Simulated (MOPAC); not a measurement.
A run for MOPAC: PM6 on NaMg, 2S+1 = 2, a spin state set in the input, which need not be the lowest, a point of a bond scan (R = 3.421 Å).

```
PM6 1SCF PRECISE CHARGE=0 UHF MS=0.5 THREADS=1
MgNa

Na     0.00000000 1     0.00000000 1     0.00000000 1
Mg     0.00000000 1     0.00000000 1     3.42064700 1
```

Output:

```
*******************************************************************************
 **                                                                           **
 **                              MOPAC v23.2.5                                **
 **                                                                           **
 *******************************************************************************
 ** MOPAC's Digital Object Identifier: https://doi.org/10.5281/zenodo.6511958 **
 **                                                                           **
 ** Please cite the open-source release paper for use of this MOPAC version:  **
 ** J. E. Moussa and J. J. P. Stewart (2026)                                  **
 ** MOPAC: An open-source semiempirical molecular orbital program             **
 ** J. Open Source Softw., 11(119), 8025, https://doi.org/10.21105/joss.08025 **
 *******************************************************************************

                              PM6 CALCULATION RESULTS

 *******************************************************************************
 *  PM6        - The PM6 Hamiltonian to be used
 *  UHF        - UNRESTRICTED HARTREE-FOCK CALCULATION
 *
 *
 *
 *                 CHARGE ON SYSTEM = 0
 *
 *
 *
 *  MS=        - IN MECI, MAGNETIC COMPONENT OF SPIN =  0.5
 *  PRECISE    - TIGHTER CRITERIA TO BE USED
 *  1SCF       - DO 1 SCF AND THEN STOP
 *  THREADS=1  - MULTI-THREADING NOT USED
 *  T=         - A TIME OF 172800.0 SECONDS REQUESTED
 *  DUMP=N     - RESTART FILE WRITTEN EVERY 7200.0 SECONDS REQUESTED
 *******************************************************************************
PM6 1SCF PRECISE CHARGE=0 UHF MS=0.5 THREADS=1
 MgNa

   ATOM   CHEMICAL          X               Y               Z
  NUMBER   SYMBOL      (ANGSTROMS)     (ANGSTROMS)     (ANGSTROMS)

     1      Na          0.00000000  *   0.00000000  *   0.00000000  *
     2      Mg          0.00000000  *   0.00000000  *   3.42064700  *



          CARTESIAN COORDINATES

    NO.       ATOM           X           Y           Z

     1        Na          0.0000      0.0000      0.0000
     2        Mg          0.0000      0.0000      3.4206

 General Reference for PM6:
 "Optimization of Parameters for Semiempirical Methods V: Modification of NDDO Approximations
 and Application to 70 Elements", J. J. P. Stewart, J. Mol. Mod., 13, 1173-1213 (2007)
 URL: https://link.springer.com/article/10.1007/s00894-007-0233-4

           Empirical Formula: Na Mg  =     2 atoms



      MOLECULAR POINT GROUP   :   C*v


          UHF CALCULATION, NO. OF ALPHA ELECTRONS =    2
                           NO. OF BETA  ELECTRONS =    1

 -------------------------------------------------------------------------------
 PM6 1SCF PRECISE CHARGE=0 UHF MS=0.5 THREADS=1
 MgNa



     1SCF WAS SPECIFIED, SO BFGS WAS NOT USED
     SCF FIELD WAS ACHIEVED


                              PM6 CALCULATION
                                                       MOPAC v23.2.5 Linux




          FINAL HEAT OF FORMATION =          9.21496 KCAL/MOL =      38.55540 KJ/MOL


          COSMO AREA              =        119.18 SQUARE ANGSTROMS
          COSMO VOLUME            =        109.06 CUBIC ANGSTROMS

          IONIZATION POTENTIAL    =          5.064373 EV
          ALPHA SOMO LUMO (EV)    =         -5.064 -0.591
          BETA  SOMO LUMO (EV)    =         -8.614 -0.541
          NO. OF ALPHA ELECTRONS  =          2
          NO. OF BETA  ELECTRONS  =          1
          MOLECULAR WEIGHT        =         47.2948         POINT GROUP:  C*v

          MOLECULAR DIMENSIONS (Angstroms)

            Atom       Atom       Distance
           Mg     2   Na     1     3.42065
           Mg     2   Na     1     0.00000
           Na     1   Mg     2     0.00000


          SCF CALCULATIONS        =          1





   ATOM   CHEMICAL          X               Y               Z
  NUMBER   SYMBOL      (ANGSTROMS)     (ANGSTROMS)     (ANGSTROMS)

     1      Na          0.00000000  *   0.00000000  *   0.00000000  *
     2      Mg          0.00000000  *   0.00000000  *   3.42064700  *

                             CARTESIAN COORDINATES

   1   Na        0.000000000     0.000000000     0.000000000
   2   Mg        0.000000000     0.000000000     3.420647000


           Empirical Formula: Na Mg  =     2 atoms



      MOLECULAR POINT GROUP   :   C*v


          ALPHA EIGENVALUES
  -9.40922  -5.06437  -0.59085   2.64098   2.83406   2.83406   5.16216   5.16216


           BETA EIGENVALUES
  -8.61394  -0.54132  -0.28782   2.76169   2.79984   2.79984   3.44562   3.44562


              NET ATOMIC CHARGES AND DIPOLE CONTRIBUTIONS

  ATOM NO.   TYPE          CHARGE      No. of ELECS.   s-Pop       p-Pop
    1         Na           0.720292        0.2797     0.19249     0.08722
    2         Mg          -0.720292        2.7203     1.75587     0.96443
 DIPOLE           X         Y         Z       TOTAL
 POINT-CHG.     0.000     0.000   -11.834    11.834
 HYBRID        -0.000    -0.000    -0.995     0.995
 SUM           -0.000    -0.000   -12.830    12.830


          ATOMIC ORBITAL ELECTRON POPULATIONS

     Atom    s        px        py        pz
    1 Na   0.19249   0.00000   0.00000   0.08722
    2 Mg   1.75587   0.00000   0.00000   0.96443


                    (SZ)    =    0.500000
                    (S**2)  =    0.754399


          ATOMIC ORBITAL SPIN POPULATIONS

    Atom   Total    s     px     py     pz
         Atomic
    1 Na -0.0112 -0.012  0.000  0.000  0.001
    2 Mg  1.0112  0.047  0.000  0.000  0.964

 **********************
 *                    *
 * JOB ENDED NORMALLY *
 *                    *
 **********************




 == MOPAC DONE ==
```

The run finished.

Cost: very roughly 0.020 core-seconds.
